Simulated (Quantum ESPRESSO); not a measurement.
# GaAs (F-43m): a worked LO-TO splitting

Aim: work out the LO frequency and the static dielectric constant of GaAs (F-43m) from one linear-response run, then check them.

Program: Quantum ESPRESSO 7.5. Level of theory: DFT LDA, scalar-relativistic, plane waves, GBRV ultrasoft pseudopotentials. Results are calculated unless marked as measured.

### Step 1. The relaxed structure

The structure is cubic, space group F-43m (No. 216). The conventional cell has a = 5.610 Å, b = 5.610 Å, c = 5.610 Å, α = 90.00°, β = 90.00°, γ = 90.00°. Nearest to Ga lie 4 As at 2.43 Å. Nearest to As lie 4 Ga at 2.43 Å. Farther neighbours are not listed.

Coordinates:

```
CELL_PARAMETERS angstrom
-2.80494 0.00000 2.80494
0.00000 2.80494 2.80494
-2.80494 2.80494 0.00000
ATOMIC_POSITIONS crystal
Ga 0.00000 0.00000 0.00000
As 0.25000 0.25000 0.25000
```

This is the cell after its relaxation at this level of theory, not the database cell from which that began.

### Step 2. What the response run gave

A linear-response run on the relaxed cell, with the response to an electric field; only its zone-centre results are used. Cutoff 50 Ry, k mesh 8×8×8 with shifts.

Output:

```text
[banners, grids, parts of the stress and lines that vanish by symmetry left out]
Program PHONON v.7.5
     Reading xml data from directory:

[...]
Exchange-correlation= PZ
                           (   1   1   0   0   0   0   0)
[...]
kinetic-energy cut-off    =      50.0000  Ry
     charge density cut-off    =     400.0000  Ry
     convergence threshold     =      1.0E-18
[...]
Exchange-correlation= PZ
                           (   1   1   0   0   0   0   0)
[...]
q = (   0.0000000   0.0000000   0.0000000 )
     25 Sym.Ops. (with q -> -q+G )
     G cutoff = 1138.6878  (  39957 G-vectors)     FFT grid: ( 48, 48, 48)
     G cutoff =  569.3439  (  14211 G-vectors)  smooth grid: ( 36, 36, 36)
     number of k points=    60
[...]
Mode symmetry, T_d (-43m)  point group:
[...]
Dielectric constant
[...]
End of electric fields calculation
          Dielectric constant in cartesian axis
          (      14.007989432       0.000000000       0.000000000 )
          (       0.000000000      14.007989432       0.000000000 )
          (       0.000000000      -0.000000000      14.007989432 )
          Effective charges (d Force / dE) in cartesian axis without acoustic sum rule applied (asr)
           atom    1  Ga    Mean Z*:        2.06414
      Ex  (        2.06414        0.00000       -0.00000 )
      Ey  (        0.00000        2.06414       -0.00000 )
      Ez  (       -0.00000        0.00000        2.06414 )
           atom    2  As    Mean Z*:       -2.06765
      Ex  (       -2.06765        0.00000        0.00000 )
      Ey  (        0.00000       -2.06765       -0.00000 )
      Ez  (        0.00000       -0.00000       -2.06765 )
          Effective charges Sum: Mean:       -0.00351
[...]
Effective charges (d Force / dE) in cartesian axis with asr applied:
           atom    1  Ga    Mean Z*:        2.06590
[...]
atom    2  As    Mean Z*:       -2.06590
[...]
Representation #   1 modes #   1   2   3
[...]
End of self-consistent calculation
     Convergence has been achieved
     Representation #   2 modes #   4   5   6
[...]
End of self-consistent calculation
     Convergence has been achieved
[...]
Dielectric constant in cartesian axis
          (      14.007989432       0.000000000       0.000000000 )
          (       0.000000000      14.007989432       0.000000000 )
          (       0.000000000      -0.000000000      14.007989432 )
          Effective charges (d Force / dE) in cartesian axis without acoustic sum rule applied (asr)
           atom    1  Ga    Mean Z*:        2.06414
      Ex  (        2.06414        0.00000       -0.00000 )
      Ey  (        0.00000        2.06414       -0.00000 )
      Ez  (       -0.00000        0.00000        2.06414 )
           atom    2  As    Mean Z*:       -2.06765
      Ex  (       -2.06765        0.00000        0.00000 )
      Ey  (        0.00000       -2.06765       -0.00000 )
      Ez  (        0.00000       -0.00000       -2.06765 )
          Effective charges Sum: Mean:       -0.00351
[...]
Effective charges (d Force / dE) in cartesian axis with asr applied:
           atom    1  Ga    Mean Z*:        2.06590
[...]
atom    2  As    Mean Z*:       -2.06590
[...]
q = (    0.000000000   0.000000000   0.000000000 )
[...]
freq (    1) =      -0.213582 [THz] =      -7.124326 [cm-1]
     freq (    2) =      -0.213582 [THz] =      -7.124326 [cm-1]
     freq (    3) =      -0.213582 [THz] =      -7.124326 [cm-1]
     freq (    4) =       8.086063 [THz] =     269.722031 [cm-1]
     freq (    5) =       8.086063 [THz] =     269.722031 [cm-1]
     freq (    6) =       8.086063 [THz] =     269.722031 [cm-1]
[...]
Mode symmetry, T_d (-43m)  point group:
     freq (   1-   3) =         -7.1  [cm-1]   --> T_2  G_15 P_4   I+R
     freq (   4-   6) =        269.7  [cm-1]   --> T_2  G_15 P_4   I+R

   JOB DONE.
```

```csv
quantity,value
cell volume Ω (Å³),44.137
mass of Ga (u),69.723
mass of As (u),74.922
"Born charge of Ga, raw (e)",2.064
"Born charge of As, raw (e)",-2.068
ε∞,14.008
ω(TO) after the sum rule (cm⁻¹),269.8
```

### Step 3. The calculation

The charges must sum to zero over the cell; taking off their mean, -0.002 e, leaves Z* = 2.066 e on Ga. In the polar mode Ga moves against As, so the reduced mass is μ = 69.72 × 74.92 / 144.64 = 36.114 u.

A longitudinal wave builds up a field that adds to the restoring force: ω(LO)² = ω(TO)² + 4π Z*² / (μ Ω ε∞), in Hartree atomic units. With μ = 65833 electron masses and Ω = 297.85 bohr³ the second term is 1.9525e-07 Ha², or 9405 cm⁻² (1 Ha = 219474.6 cm⁻¹).

So ω(LO) = √(72803 + 9405) = 286.7 cm⁻¹, and by the Lyddane-Sachs-Teller relation ε₀ = ε∞ (ω(LO)/ω(TO))² = 15.82.

### Step 4. Check against the program

The analysis program adds the same non-analytic term to the full matrix, here for q along (1 0 0).

Output:

```text
[banner, memory and clock lines left out]
Program DYNMAT v.7.5

     Reading Dynamical Matrix from file g.dyn
     ...Force constants read
     ...epsilon and Z* read

     Polarizability (A^3 units)
     multiply by 0.187406 for Clausius-Mossotti correction
        45.687809    0.000000    0.000000
         0.000000   45.687809   -0.000000
         0.000000    0.000000   45.687809

     IR activities are in (D/A)^2/amu units

# mode   [cm-1]    [THz]      IR
    1     -0.00   -0.0000    0.0000
    2     -0.00   -0.0000    0.0000
    3      0.00    0.0000    0.0000
    4    269.82    8.0889    2.7265
    5    269.82    8.0889    2.7265
    6    286.72    8.5956    2.7265
```

ε₀ comes from the program's run without a direction of q.

```csv
quantity,by hand,program
ω(LO) (cm⁻¹),286.7,286.7
ε₀,15.82,15.82
```

### Step 5. What came out

```yaml
to_mode: 269.8 cm⁻¹
lo_mode: 286.7 cm⁻¹
static_dielectric_constant: 15.82
```

What this shows: The LO mode of GaAs (F-43m) lies at 287 cm⁻¹, 17 cm⁻¹ above the TO mode; the formula meets the program within 0.1 cm⁻¹, as it must for a cubic crystal with one polar mode. ω(LO)² − ω(TO)² goes with Z*²/ε∞: an error of 5 % in ε∞ would move the LO mode by 0.8 cm⁻¹, and semilocal functionals tend to overestimate ε∞. These are harmonic values at zero temperature, at the volume of this functional, for the structure held cubic; stability elsewhere in the zone is no part of this calculation.

Measured cost of this study's runs, whether or not they are used above (LDA, GaAs, 2 atoms), on shared hosts:

| program | run | k-mesh | cutoff | hardware | runs | wall time |
| --- | --- | --- | --- | --- | --- | --- |
| Quantum ESPRESSO's pw.x | SCF | 6×6×6 | 50 Ry | 4 MPI ranks of Arm Neoverse V2 | 1 | 5.6 s |
| Quantum ESPRESSO's pw.x | cell relaxation | 8×8×8 | 60 Ry | 4 MPI ranks of Arm Neoverse V2 | 1 | 70 s |
| Quantum ESPRESSO's pw.x | SCF | 8×8×8 | 50 Ry | 4 MPI ranks of Arm Neoverse V2 | 5 | 12 to 14 s each |
| Quantum ESPRESSO's ph.x | phonons by linear response | 8×8×8 | 50 Ry | 4 MPI ranks of Arm Neoverse V2 | 5 | 4.4 to 4.7 min each |
| Quantum ESPRESSO's dynmat.x | zone-centre modes, IR and Raman | 8×8×8 | 50 Ry | 1 thread of Arm Neoverse V2 | 2 | 0.47 s each |

Each time is that of one step. Some steps read the files of earlier runs, which need not all be listed here.

[Host names and launcher messages were left out of these logs when they were recorded.]

[Logs are printed without paths, hosts, clocks, repeated set-up lines and the standing remarks that a program may print on its own settings, such as how far it seeks lower states.]

[Hosts, paths, dates, database ids (printed as entryN), source tags and the programs' standing remarks are cut or masked in the printed files.]
